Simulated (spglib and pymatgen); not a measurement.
## Gd2MgPtO6 structure problem

```cif
data_Gd4Mg2O12Pt2
_chemical_formula_sum 'Gd4 Mg2 Pt2 O12'
_space_group_name_H-M_alt 'P21/c'
_space_group_IT_number 14
_space_group_name_Hall '-P 2ybc'
_cell_length_a 5.36737
_cell_length_b 5.69632
_cell_length_c 9.36951
_cell_angle_alpha 90.000
_cell_angle_beta 124.613
_cell_angle_gamma 90.000
loop_
_space_group_symop_operation_xyz
  'x, y, z'
  '-x, -y, -z'
  '-x, y+1/2, -z+1/2'
  'x, -y+1/2, z+1/2'
loop_
_atom_site_label
_atom_site_type_symbol
_atom_site_symmetry_multiplicity
_atom_site_Wyckoff_symbol
_atom_site_fract_x
_atom_site_fract_y
_atom_site_fract_z
_atom_site_occupancy
Gd1 Gd 4 e 0.23109 0.43078 0.25080 1
Mg1 Mg 2 d 0.50000 0.00000 0.50000 1
Pt1 Pt 2 a 0.00000 0.00000 0.00000 1
O1 O 4 e 0.35956 0.03957 0.24837 1
O2 O 4 e 0.13207 0.19949 0.44323 1
O3 O 4 e 0.74869 0.19612 0.05541 1
```

**Question.** Which lines does a powder of this crystal give with Cu Kα radiation (λ = 1.54184 Å)?

**Answer.** Simulated powder pattern, Cu Kα, λ = 1.54184 Å (kinematic, ideal powder, no thermal factors, no anomalous dispersion; the 30 strongest lines at most, above 1 %, up to 2θ = 90°):

| 2θ (°) | I/Imax (%) | hkl |
|---|---|---|
| 19.37 | 46 | (011) |
| 20.10 | 31 | (100) |
| 20.21 | 12 | (-1 0 2) |
| 25.52 | 14 | (110) |
| 25.61 | 14 | (-1 1 2) |
| 31.41 | 39 | (020) |
| 32.56 | 100 | (111) |
| 32.70 | 99 | (-1 1 3) |
| 33.39 | 49 | (-2 0 2) |
| 33.54 | 18 | (021) |
| 37.64 | 9.8 | (-1 2 2) |
| 38.95 | 21 | (-2 1 3) |
| 46.49 | 35 | (-2 2 2) |
| 47.14 | 27 | (004) |
| 47.66 | 10 | (023) |
| 48.00 | 8.7 | (-2 2 1) |
| 48.11 | 8.6 | (-2 2 3) |
| 52.45 | 12 | (130) |
| 52.50 | 12 | (-1 3 2) |
| 56.65 | 8.5 | (131) |
| 56.74 | 8.5 | (-1 3 3) |
| 57.75 | 17 | (024) |
| 58.81 | 12 | (202) |
| 59.06 | 22 | (-3 1 1) |
| 59.17 | 11 | (-2 0 6) |
| 59.33 | 21 | (-3 1 5) |
| 68.21 | 9.8 | (222) |
| 68.54 | 9.6 | (-2 2 6) |
| 78.20 | 8.8 | (115) |
| 78.44 | 8.7 | (-1 1 7) |

The structure is the DFT-relaxed one (GGA, GGA+U or r2SCAN) of Materials Project entry mp-1212711. By spglib and pymatgen, symprec 0.01 Å.
